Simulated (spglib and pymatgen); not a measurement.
Total pair distribution g(r) of the ideal crystal, all pairs weighted alike, broadened by a Gaussian of σ = 0.08 Å:

```
r (Å) | g(r)
      2.3 |  0.00
      2.4 |  0.02
      2.5 | ### 0.46
      2.6 | ############## 2.22
      2.7 | ############### 2.28
      2.8 | ### 0.49
      2.9 | # 0.13
      3.0 | ###### 1.01
      3.1 | ############### 2.30
      3.2 | ################### 2.98
      3.3 | ############################## 4.70
      3.4 | ################### 2.98
      3.5 | ### 0.49
      3.6 |  0.02
      3.7 |  0.00
      3.8 |  0.01
      3.9 | # 0.10
      4.0 | ### 0.41
      4.1 | ###### 0.97
      4.2 | ######### 1.41
      4.3 | ############# 2.03
      4.4 | ############## 2.24
      4.5 | #### 0.68
      4.6 |  0.05
      4.7 |  0.00
      4.8 |  0.00
      4.9 | # 0.10
      5.0 | ##### 0.77
      5.1 | ########### 1.72
      5.2 | ###### 0.98
      5.3 | # 0.21
      5.4 | ###### 0.99
      5.5 | ################ 2.51
      5.6 | ######### 1.35
      5.7 | # 0.19
      5.8 | #### 0.60
      5.9 | ############## 2.23
      6.0 | ################ 2.50
```

**Question.** Which structure gives this pair distribution?
A) EuCuSb, P6₃/mmc (No. 194), a = b = 4.4738 Å, c = 8.5702 Å, α = β = 90.00°, γ = 120.00°
B) CeCuSb2, P4/nmm, origin choice 1 (No. 129), a = b = 4.3824 Å, c = 10.1035 Å, α = β = γ = 90.00°
C) ErCuSb2, P4/nmm, origin choice 1 (No. 129), a = b = 4.2741 Å, c = 9.7710 Å, α = β = γ = 90.00°

**Answer.** B, CeCuSb2, P4/nmm, origin choice 1 (No. 129), a = b = 4.3824 Å, c = 10.1035 Å, α = β = γ = 90.00°

Other candidates: EuCuSb, DFT-relaxed, Materials Project mp-22292; ErCuSb2, DFT-relaxed, Materials Project mp-1079261.

Structure: Materials Project mp-672238, relaxed with DFT. (spglib and pymatgen; tolerance 0.01 Å.)
